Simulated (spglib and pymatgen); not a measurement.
Space group Cmcm (No. 63); a = 11.824 Å, b = 6.872 Å, c = 15.326 Å, α = β = γ = 90.00°

```tsv
atom	site	symmetry	x	y	z
Te	16h	1	0.1562	0.3689	0.0873
Te	8f	m..	0.0000	0.0760	0.6399
Cl	8g	..m	0.3379	0.2023	0.2500
O	8f	m..	0.0000	0.4233	0.1123
O	16h	1	0.3478	0.1647	0.0360
O	16h	1	0.1193	0.0800	0.0947
O	4c	m2m	0.0000	0.0660	0.2500
```

### Question
How many optical modes are there at Γ, of which symmetry, and which show in IR and Raman spectra?

### Answer
Point group mmm, 38 atoms in the primitive cell, 114 modes. Γ = 16Ag + 14B1g + 12B2g + 15B3g + 12Au + 15B1u + 16B2u + 14B3u. Acoustic: B1u + B2u + B3u. IR active: 14B1u + 15B2u + 13B3u. Raman active: 16Ag + 14B1g + 12B2g + 15B3g. Silent: 12Au. (Labels as in phonopy's character tables, standard setting.)

### Question
State what symmetry allows for the dielectric, piezoelectric and elastic tensors.

### Answer
```
Property                                                                               Result
------------------------  -------------------------------------------------------------------
Point group                                                                               mmm
Centre of inversion                                                                       yes
Chiral (Sohncke) group                                                                     no
Spontaneous polarisation                                                            forbidden
Dielectric tensor                                       3 independent; non-zero ε11, ε22, ε33
Piezoelectric tensor                                                                 all zero
Elastic tensor            9 independent; non-zero C11, C12, C13, C22, C23, C33, C44, C55, C66
```

(Cartesian frame: a along x, b in the xy plane; Voigt indices.)

The structure is the DFT-relaxed one (GGA, GGA+U or r2SCAN) of Materials Project entry mp-27808. (spglib and pymatgen; tolerance 0.01 Å.)
